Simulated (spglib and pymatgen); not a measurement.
An unreduced description of a crystal follows.

```
CELL_PARAMETERS angstrom
      0.00000     0.00000     6.25803
      5.07346    -8.78748     6.25803
     15.22037    -8.78748    -6.25803
ATOMIC_POSITIONS crystal
  Co 0.26100 0.82405 0.80305
  Co 0.76100 0.82405 0.80305
  In 0.80988 0.82405 0.46972
  In 0.97655 0.82405 0.13638
  La 0.73945 0.30417 0.95236
  La 0.90107 0.34393 0.65374
  La 0.27706 0.89600 0.58179
  La 0.36347 0.75210 0.02431
  La 0.53266 0.23222 0.17362
  La 0.10787 0.41588 0.43248
  S  0.53454 0.17770 0.88253
  S  0.41341 0.23196 0.31566
  S  0.42414 0.82405 0.46972
  S  0.66739 0.78556 0.93088
  S  0.58289 0.47040 0.72357
  S  0.60523 0.13056 0.71371
  S  0.18758 0.87831 0.23618
  S  0.83475 0.86254 0.67522
  S  0.56324 0.47905 0.02022
  S  0.59081 0.82405 0.13638
  S  0.92984 0.76979 0.36992
  S  0.89692 0.51754 0.89239
  S  0.93891 0.16905 0.58588
  S  0.70402 0.41614 0.29044
```

### Question
Determine the space group and list the independent atoms.

### Answer
Hexagonal, point group 6, Pearson symbol hP24; the primitive cell holds 24 atoms. Sites, in one of the equivalent choices of origin:

Space group P6₃ (No. 173); a = b = 10.1469 Å, c = 6.2580 Å, α = β = 90.00°, γ = 120.00°

| atom | site | symmetry | x | y | z |
|---|---|---|---|---|---|
| La | 6c | 1 | 0.3706 | 0.2213 | 0.3042 |
| In | 2b | 3.. | 0.3333 | 0.6667 | 0.3771 |
| Co | 2a | 3.. | 0.0000 | 0.0000 | 0.4949 |
| S | 6c | 1 | 0.0893 | 0.2172 | 0.2350 |
| S | 6c | 1 | 0.5126 | 0.0795 | 0.0426 |
| S | 2b | 3.. | 0.6667 | 0.3333 | 0.4914 |

Coordinates from mp-1192284 of the Materials Project (computed, not measured). By spglib and pymatgen, symprec 0.01 Å.
